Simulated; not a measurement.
## Input and output of a self-consistent single point for Mn2Sn (P4/nmm, 6 atoms in the cell) (unnamed code)

Computed with PBE (plane waves, PAW; the unnamed code).

This input was run:

Input for the unnamed code:
```yaml
# Mn2Sn
crystal:
  lattice:
    - [4.04936400, 0.00000000, 0.00000000]
    - [0.00000000, 4.04936400, 0.00000000]
    - [0.00000000, 0.00000000, 6.17870700]
  atoms:
    - { symbol: Mn, position: [0.00000000, 0.00000000, 0.00000000], spin: 4.0 }
    - { symbol: Mn, position: [0.50000000, 0.50000000, 0.00000000], spin: 4.0 }
    - { symbol: Mn, position: [0.50000000, 0.00000000, 0.27000000], spin: 4.0 }
    - { symbol: Mn, position: [0.00000000, 0.50000000, 0.73000000], spin: 4.0 }
    - { symbol: Sn, position: [0.50000000, 0.00000000, 0.70000000] }
    - { symbol: Sn, position: [0.00000000, 0.50000000, 0.30000000] }
basis:
  ecutwfc: 420.0
kpoints:
  mp_grid:
    grid: [7, 7, 5]
hamiltonian:
  xc: pbe
  pseudopotentials:
    kind: paw
magnetization:
  spin_polarized: true
scf:
  occupations:
    method: cold
    width: 0.1
output:
  forces: true
  eigenvalues: true
  stress: true
```

The program printed (abridged):

```
WARN dft: RAYON_NUM_THREADS=1 ignored (pool sized by the plan → 1); use --threads N
Pseudopotentials: kind: paw
Pseudopotential: Mn, paw, valence charge 15
Pseudopotential: Sn, paw, valence charge 14
Crystal: 6 atoms, lattice volume = 101.314 Å³
Basis set: ecut = 420 eV, 1989 PW (Γ), exchange–correlation on 60×60×90 points (8 copies of the dense FFT grid, shifted against one another)
Bands: 63, of which v1, the nominal top of the filled ones, is band 44 counted from 1 (43 counted from 0)
Symmetry: 16 space group operations
Space group: P4/nmm (ITA 129), of the structure as read, at distance tolerance 4.7e-5 Å
Magnetic group: BNS 129.411 (UNI 1071), of the structure as read, at distance tolerance 4.7e-5 Å
k-points: 30 of 245
Initial density: superposition of atomic densities (chi_scale 0.1, normalization cell)
Starting moments: Σ|m| = 16 μB on 4 of 6 sites
Initial wavefunctions: pseudopotential atomic-orbital guess
Eigensolver: davidson
Functional: x = pbe(κ = 0.804, μ = 0.2195149727645171), c = pbe(β = 0.06672455060314922)
SCF iter   1: F=—  HF=-27641.327264 eV  |F-HF|=—  |Δ(HF+E_count)|=         —  Δρ=8.52e-2 (↑8.52e-2 ↓6.58e-2)  dr2=3.32e0  dr2_m=5.01e0  M=11.210 μB ∫|m|=11.811 μB  β_m=0.30  ethr=3.10e-3  ⟨swp⟩=6.4  Hψ=15276  notcnv=0  defer=52
Mixer restart at iter 1: flushing history
all-band conjugate gradients solve this SCF's bands
preconditioner: auto → Kerker (q_TF=auto, 2.665 Å⁻¹)
spin=Collinear: Kerker preconditioning applied to the charge; magnetization (m = ρ↑ − ρ↓) channel mixes plain (no charge-response kernel on spin).
SCF iter   2: F=—  HF=-27640.842781 eV  |F-HF|=—  |Δ(HF+E_count)|=   4.84e-1  Δρ=4.77e-2 (↑3.98e-2 ↓4.77e-2)  dr2=2.88e0  dr2_m=1.63e0  M=11.545 μB ∫|m|=12.254 μB  β_m=0.49  ethr=3.10e-3  ⟨swp⟩=2.0  Hψ=4994  notcnv=0  defer=470
   [... lines left out ...]
SCF iter  15: F=—  HF=-27642.210237 eV  |F-HF|=—  |Δ(HF+E_count)|=   1.01e-4  S|Δr|=    0.00e0  Δρ=1.80e-4 (↑1.80e-4 ↓1.67e-4)  dr2=5.12e-5  dr2_m=1.72e-5  M=11.428 μB ∫|m|=12.327 μB  β_m=0.49  ethr=2.27e-8  ⟨swp⟩=2.3  Hψ=6006  notcnv=0  defer=473
SCF iter  16: F=—  HF=-27642.210240 eV  |F-HF|=—  |Δ(HF+E_count)|=   2.38e-6  S|Δr|=    0.00e0  Δρ=3.18e-5 (↑2.06e-5 ↓3.18e-5)  dr2=1.48e-6  dr2_m=5.06e-7  M=11.434 μB ∫|m|=12.334 μB  β_m=0.73  ethr=2.27e-8  ⟨swp⟩=2.0  Hψ=4757  notcnv=0  defer=473
SCF iter  17: F=—  HF=-27642.210240 eV  |F-HF|=—  |Δ(HF+E_count)|=   4.96e-7  S|Δr|=    0.00e0  Δρ=1.19e-5 (↑3.80e-6 ↓1.19e-5)  dr2=3.63e-7  dr2_m=2.01e-8  M=11.434 μB ∫|m|=12.334 μB  β_m=0.77  ethr=1.68e-9  ⟨swp⟩=2.0  Hψ=4372  notcnv=0  defer=473
SCF iter  18: F=-27642.210240 eV  HF=-27642.210240 eV  |F-HF|=6.25e-8  |Δ(HF+E_count)|=   8.70e-9  S|Δr|=    0.00e0  Δρ=5.44e-6 (↑1.82e-6 ↓5.44e-6)  dr2=6.84e-8  dr2_m=5.16e-9  M=11.434 μB ∫|m|=12.334 μB  ethr=1.14e-10  ⟨swp⟩=10.2  Hψ=18647  notcnv=0
SCF 1 converged in 18 iterations: F = -27642.210240 eV  dr2 = 6.84e-8
WARN: an SCF from antiferromagnetic starting moments (-4.00, -4.00, 4.00, 4.00, 0.00, 0.00 Bohr magnetons, atom by atom) was not made, by what the run has read …
Stability not checked (fill_not_monotonic)
SCF converged after 18 iterations
Magnetization: 11.4336 μB (49.7168 up, 38.2832 down)
Absolute magnetization: 12.3433 μB (∫|ρ↑−ρ↓|, with the PAW one-centre terms)
Spin contamination: 0.3453 ħ² per cell (⟨S²⟩ above its minimum at these occupations)
Per-site moments (μB) at R_I (Å): [(2.508267885989537, 1.0821659181255838), (2.5082678859895373, 1.0821659181255838), (3.2094209065925146, 1.0821659181255838), (3.209420906592515, 1.082165918125584), (-0.09794431681782866, 1.0959481541249998), [...]
Free energy (F): -27642.210240 eV
Harris-Foulkes:  -27642.210240 eV  (|F-HF|=6.25e-8)
Internal energy: -27642.208329 eV  (E = F + TS)
E sigma→0 (E₀):  -27642.209603 eV
Entropy (-TS):   -0.001911 eV (-0.319 meV/atom)
Fermi energy:    14.276519 eV
--- Per-component energies (eV) ---
  E_band       = -1030.094176
  E_kinetic    = 1595.164485
  E_local      = -9953.879708  (includes V_loc(G=0)·N_el)
  E_nonlocal   = 918.804752
  E_hartree    = 4556.425959
  E_xc         = -1217.312974
  E_vxc        = -771.459811  (∫ρ·V_xc dr)
  E_paw        = -13489.250101  (= ΣΔE_a)
  E_vpaw       = -1931.580784  (= ΣTr[D̂ρ^β])
   [... lines left out ...]
--- Stress (GPa, compression-positive) ---
       -2.803059       0.000000       0.000000
        0.000000      -2.803059       0.000000
        0.000000       0.000000       8.091780
  P = ⅓ Tr σ = 0.8286 GPa (8.286 kbar)
  The stress holds the Pulay correction. Without it, at fixed plane waves, as pw.x and ABINIT print it: P = 0.7626 GPa
--- Band table (eV; the first three rows and the last of 60) ---
  k-point 0 ↑: bands = ["-66.2557", "-66.2544", "-65.7522", "-65.7372", "-35.0760", "-35.0760", "-35.0696", "-35.0696", "-34.9252", "-34.9128", "-34.5417", "-34.5417", "-34.4843", "-34.4803", "-34.4654", "-34.4654", "-6.6844", "-6.6836", "-6.6794", [...]
  k-point 1 ↑: bands = ["-66.2557", "-66.2544", "-65.7522", "-65.7372", "-35.0759", "-35.0759", "-35.0698", "-35.0698", "-34.9256", "-34.9124", "-34.5417", "-34.5417", "-34.4844", "-34.4803", "-34.4653", "-34.4653", "-6.6829", "-6.6829", "-6.6788", [...]
  k-point 2 ↑: bands = ["-66.2556", "-66.2545", "-65.7522", "-65.7372", "-35.0756", "-35.0756", "-35.0701", "-35.0701", "-34.9261", "-34.9118", "-34.5417", "-34.5417", "-34.4845", "-34.4803", "-34.4653", "-34.4653", "-6.6819", "-6.6799", "-6.6778", [...]
  k-point 29 ↓: bands = ["-62.9782", "-62.9771", "-62.7563", "-62.7561", "-31.8795", "-31.8748", "-31.8378", "-31.8357", "-31.7414", "-31.7352", "-31.5788", "-31.5749", "-31.5707", "-31.5692", "-31.5431", "-31.5429", "-6.7204", "-6.7190", "-6.7057", [...]
```

The run converged in 18 iterations.

The starting cell was generated: these elements placed on a structure prototype, without a prior relaxation; it need not be a known phase or ordering of this composition. Its lattice was rescaled by a random factor within 2.5 % of one. The magnetic order is the one reached from the typed start; others were not searched systematically. The program warned that, by what it read of turns of the moments, another magnetic order lies lower. The unnamed code's pressure includes its estimate of the finite-basis (Pulay) stress.

Cost on one core of a shared machine: roughly 40 s.
